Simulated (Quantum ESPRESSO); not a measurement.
# Electric field gradients in GaP

```xyz
4
Lattice="3.8417 0.0000 0.0000 -1.9209 3.3270 0.0000 0.0000 0.0000 6.3329" Properties=species:S:1:pos:R:3 pbc="T T T"
Ga     1.9209     1.1090     3.1668
Ga     0.0000     2.2180     0.0003
P      1.9209     1.1090     5.5347
P      0.0000     2.2180     2.3682
```
The cell comes from the Materials Project (a computed structure). It is GaP in P6₃mc; whether this form has been observed was not checked. Stability against distortions was not tested.

Convention: |Vzz| is the largest principal value, η_Q = (Vxx − Vyy)/Vzz, |C_Q| = |eQVzz/h|. Cores are frozen. Against all-electron runs on small test molecules, this scheme's |Vzz| missed by −8 % on Ga. P had no test against all-electron runs. Static lattice: thermal averaging is not included.

Quadrupole moments taken as inputs (sizes, barn, from the tables of PySCF and pymatgen): ⁶⁹Ga 0.171.

Problem. What do the calculations give at each independent site (field gradients by the PAW reconstruction of the field gradient on a scalar-relativistic PBE ground state (a modified build of Quantum ESPRESSO, JTH datasets), 20 Ha, k-mesh 7×7×4 through Γ)?

Solution. 
| site | site symmetry | Vzz (10²¹ V/m²) | η_Q | ∣C_Q∣ (MHz) |
|---|---|---|---|---|
| Ga (atoms 1, 2) | 3m | 0.31 | 0.00 | 1.28 (⁶⁹Ga) |
| P (atoms 3, 4) | 3m | 0.49 | 0.00 | – |
